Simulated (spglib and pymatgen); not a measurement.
**Gd₃(P₃Pd₁₀)₂: a form to analyse**

A powder of Gd3(P3Pd10)2 is cubic.

Simulated powder pattern, Cu Kα, λ = 1.54184 Å (kinematic, ideal powder, no thermal factors, no anomalous dispersion; the 18 strongest lines at most, above 1 %, up to 2θ = 90°):

| 2θ (°) | I/Imax (%) |
|---|---|
| 32.52 | 23 |
| 35.72 | 34 |
| 37.97 | 100 |
| 41.49 | 32 |
| 43.48 | 22 |
| 44.13 | 9.0 |
| 49.08 | 12 |
| 60.12 | 5.0 |
| 62.17 | 7.3 |
| 64.18 | 28 |
| 65.67 | 14 |
| 69.56 | 5.2 |
| 73.35 | 3.8 |
| 75.68 | 19 |
| 77.06 | 9.2 |
| 77.52 | 3.3 |
| 84.80 | 3.5 |
| 87.95 | 3.2 |

Question: Index the lines and give the lattice centring and cell parameters.

Answer: Centring F, a = b = c = 12.313 Å, α = β = γ = 90.00°. Lines: 32.52° (420), 35.72° (422), 37.97° (333)+(511), 41.49° (440), 43.48° (531), 44.13° (600)+(442), 49.08° (622), 60.12° (800), 62.17° (644)+(820), 64.18° (660)+(822), 65.67° (751)+(555), 69.56° (911)+(753), 73.35° (931), 75.68° (844), 77.06° (933)+(771), 77.52° (860)+(10 0 0), 84.80° (10 4 0)+(864), 87.95° (11 1 1)+(775). The structure behind the pattern has space group Fm-3m (No. 225); the lines alone need not fix it.

Coordinates from mp-1213489 of the Materials Project (computed, not measured). Worked out with spglib and pymatgen to 0.01 Å.
